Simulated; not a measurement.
The crystal is BMoPSeS (heterobilayer).

The cell holds 5 atoms: 1 Mo, 1 S, 1 Se, 1 B and 1 P. Cell: a = 3.208 Å, b = 3.208 Å, c = 36.800 Å, α = 90.0°, β = 90.0°, γ = 120.0°. Regions: layer 1 (MoSSe), 3 atoms (1 Mo, 1 S and 1 Se); layer 2 (BP-hc), 2 atoms (1 B and 1 P). Vacuum lies along c.

```
Mo S Se B P
1.0
     3.20785    0.00000    0.00000
    -1.60392    2.77808    0.00000
     0.00000    0.00000   36.80000
Mo S Se B P
1 1 1 1 1
Cartesian
  0.0000 1.8521 16.7094
  1.6039 0.9260 18.2443
  1.6039 0.9260 14.9969
  0.0000 0.0000 21.8031
  1.6039 0.9260 21.7955
```

The structure was relaxed with PBE-D3(BJ). The runs that relaxed it are not among those shown.

Gaps computed with an electronic-structure code without a self-energy: PBE 0.80 eV.

**Question.** Estimate the G0W0@PBE gap with 6×6×1 mesh, 483 empty bands, screening to 75 eV, PAW set soft_1 files.

About 1.28 eV: on its mesh the run moves the gap from 0.79 eV by +0.49 eV. Bands and cutoff are finite, so the gap is not at the basis limit. The miss can reach some tenths of an eV and take either sign; the mesh is an error of its own. The mesh in the plane is coarse for a sheet; gap and any exciton binding can still move on denser ones. The many-body steps are scalar-relativistic: spin-orbit coupling is not in them.

Wall times in the study that this comes from, which may hold more runs than are used here (PBE, BMoPSeS, 5 atoms, cutoff 420 eV), all on 4 threads of Arm Neoverse V1, shared host:

| run | k-mesh | empty bands | screening cutoff | frequencies | wall time |
| --- | --- | --- | --- | --- | --- |
| SCF and bands | 9×9×1 | – | – | – | 8.9 s |
| G0W0 | 6×6×1 | 483 | 75 eV | contour deformation | 6 min |

[Paths, hosts, dates, memory and timing lines, banners, echoed tables and standing remarks are left out of the program output.]

[Logs are printed without paths, hosts, clocks, repeated set-up lines and the standing remarks that a program may print on its own settings, such as how far it seeks lower states.]

[Runs of the session that timed out or met a known fault of the program may be left out.]

[Cells called generated may have been cut or substituted from an entry of the Crystallography Open Database or the Materials Project.]

[Hosts, paths, dates, database ids (printed as entryN), source tags and the programs' standing remarks are cut or masked in the printed files.]
